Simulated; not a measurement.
A thermal frame of composition TiAl, cell Ti24Al24, held well above this temperature first [in the run: it was liquid; mean temperature 2159 K (target 2160 K); density 3.11 g/cm³, volume +17 % from the start cell's; mean pressure -1.9 GPa against a target of 0], from MD with PBE at 2160 K. DFT level: PBE (plane waves, PAW).

- plane-wave cutoff: 420 eV
- k-points: one point, (1/4, 1/4, 1/4)
- Fermi-Dirac width: 0.186 eV
- spin: not polarised; no spin-orbit coupling

A check of the k-sampling: on the last frame of the same run a denser mesh moved the PBE forces by 0.035 eV/Å rms, the static pressure by 0.02 GPa and the free energy by 1 meV/atom.

```
CELL_PARAMETERS angstrom
      9.85872     0.00000     0.00000
      0.00000     9.85872     0.00000
      0.00000     0.00000     9.85872
ATOMIC_POSITIONS crystal
  Ti 0.47449 0.56251 0.79154
  Ti 0.85928 0.78716 0.35885
  Ti 0.65218 0.10458 0.48764
  Ti 0.00367 0.15736 0.73239
  Ti 0.16973 0.38032 0.81528
  Ti 0.68046 0.59540 0.69428
  Ti 0.33607 0.10983 0.62437
  Ti 0.95841 0.22230 0.03861
  Ti 0.80207 0.29233 0.61889
  Ti 0.50662 0.13095 0.04873
  Ti 0.47835 0.46153 0.08782
  Ti 0.67176 0.40350 0.00660
  Ti 0.71537 0.12863 0.74065
  Ti 0.99108 0.47731 0.58228
  Ti 0.18210 0.53568 0.30149
  Ti 0.13530 0.84798 0.18779
  Ti 0.27481 0.64086 0.98212
  Ti 0.93499 0.47799 0.11416
  Ti 0.46483 0.57368 0.40013
  Ti 0.24789 0.29291 0.12463
  Ti 0.33048 0.30825 0.38823
  Ti 0.12909 0.94719 0.48642
  Ti 0.38169 0.80941 0.21566
  Ti 0.28702 0.81473 0.75978
  Al 0.82488 0.81418 0.70859
  Al 0.65854 0.62990 0.19326
  Al 0.25641 0.09922 0.89684
  Al 0.45984 0.29029 0.84713
  Al 0.07156 0.70144 0.52734
  Al 0.71609 0.22923 0.25298
  Al 0.52026 0.91877 0.79190
  Al 0.86117 0.78116 0.08894
  Al 0.65607 0.86739 0.24775
  Al 0.88648 0.40491 0.85170
  Al 0.10400 0.25796 0.50774
  Al 0.87387 0.07804 0.45281
  Al 0.07705 0.12819 0.27871
  Al 0.95793 0.33961 0.32893
  Al 0.27246 0.55383 0.59071
  Al 0.59046 0.81897 0.56986
  Al 0.76316 0.03437 0.00210
  Al 0.79026 0.51981 0.41279
  Al 0.35472 0.06721 0.28084
  Al 0.61482 0.71553 0.96978
  Al 0.03975 0.92150 0.89779
  Al 0.02846 0.65554 0.88062
  Al 0.51272 0.37481 0.61436
  Al 0.33606 0.80486 0.49992
```

Forces from the machine-learned potential CHGNet 0.3.0 on some atoms (eV/Å):

```tsv
atom	Fx Fy Fz
Ti6	2.508 -1.470 -0.824
Ti12	2.310 -1.290 -1.605
Ti13	-1.650 -1.849 2.918
Ti14	-0.108 -0.216 1.499
Ti17	0.064 -0.194 1.045
Ti19	1.028 0.227 -0.154
Ti21	0.981 0.438 -0.002
Al25	1.202 1.286 0.090
Al26	0.558 -2.256 1.516
Al30	-0.112 0.332 -1.032
Al31	0.542 0.932 1.358
Al37	0.937 -1.546 -1.091
Al43	0.024 -0.578 0.746
Al45	-0.136 0.329 0.352
Al46	-0.457 -0.515 -0.606
Al48	0.633 -0.028 -0.937
```

Give the DFT forces on the same atoms (eV/Å), the static pressure (no kinetic part).


```json
[
 {"atom": "Ti6", "Fx Fy Fz": "1.660 -1.510 -0.038"},
 {"atom": "Ti12", "Fx Fy Fz": "0.887 -0.302 -0.572"},
 {"atom": "Ti13", "Fx Fy Fz": "-0.690 -0.916 1.754"},
 {"atom": "Ti14", "Fx Fy Fz": "-0.558 -0.675 1.328"},
 {"atom": "Ti17", "Fx Fy Fz": "0.574 -0.626 0.962"},
 {"atom": "Ti19", "Fx Fy Fz": "0.750 0.231 -0.009"},
 {"atom": "Ti21", "Fx Fy Fz": "0.890 0.651 0.007"},
 {"atom": "Al25", "Fx Fy Fz": "1.138 1.205 0.097"},
 {"atom": "Al26", "Fx Fy Fz": "0.850 -1.842 1.522"},
 {"atom": "Al30", "Fx Fy Fz": "-0.138 0.340 -0.735"},
 {"atom": "Al31", "Fx Fy Fz": "0.677 1.223 1.107"},
 {"atom": "Al37", "Fx Fy Fz": "1.033 -1.476 -0.907"},
 {"atom": "Al43", "Fx Fy Fz": "-0.337 -0.403 0.514"},
 {"atom": "Al45", "Fx Fy Fz": "-0.426 0.327 0.136"},
 {"atom": "Al46", "Fx Fy Fz": "-0.669 -0.555 -0.739"},
 {"atom": "Al48", "Fx Fy Fz": "0.598 -0.295 -1.260"}
]
```
- static pressure (no kinetic part) = -3.48 GPa
